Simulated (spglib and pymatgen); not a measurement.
Simulated powder pattern, Cu Kα1, λ = 1.54056 Å (kinematic, ideal powder, no thermal factors, no anomalous dispersion; the 14 strongest lines at most, above 1 %, up to 2θ = 90°):

```json
[
 {"2θ (°)": "10.79", "I/Imax (%)": "42"},
 {"2θ (°)": "26.33", "I/Imax (%)": "12"},
 {"2θ (°)": "26.93", "I/Imax (%)": "30"},
 {"2θ (°)": "27.52", "I/Imax (%)": "100"},
 {"2θ (°)": "30.84", "I/Imax (%)": "32"},
 {"2θ (°)": "31.85", "I/Imax (%)": "40"},
 {"2θ (°)": "32.12", "I/Imax (%)": "16"},
 {"2θ (°)": "35.75", "I/Imax (%)": "17"},
 {"2θ (°)": "38.01", "I/Imax (%)": "36"},
 {"2θ (°)": "41.90", "I/Imax (%)": "26"},
 {"2θ (°)": "44.77", "I/Imax (%)": "14"},
 {"2θ (°)": "48.63", "I/Imax (%)": "34"},
 {"2θ (°)": "50.60", "I/Imax (%)": "27"},
 {"2θ (°)": "53.58", "I/Imax (%)": "18"}
]
```

Task: Which structure gives this pattern?
A) CsPrCdSe3, Cmcm (No. 63), a = 4.4343 Å, b = 16.3824 Å, c = 11.5532 Å, α = β = γ = 90.00°
B) CsYCdSe3, Cmcm (No. 63), a = 4.3084 Å, b = 16.3816 Å, c = 11.2284 Å, α = β = γ = 90.00°
C) CsSmCdSe3, Cmcm (No. 63), a = 4.3628 Å, b = 16.3696 Å, c = 11.3859 Å, α = β = γ = 90.00°

Result: B, CsYCdSe3, Cmcm (No. 63), a = 4.3084 Å, b = 16.3816 Å, c = 11.2284 Å, α = β = γ = 90.00°

Other candidates: CsSmCdSe3, DFT-relaxed, Materials Project mp-510062; CsPrCdSe3, DFT-relaxed, Materials Project mp-11118.

Coordinates from mp-11116 of the Materials Project (computed, not measured). Analysis: spglib and pymatgen, 0.01 Å.
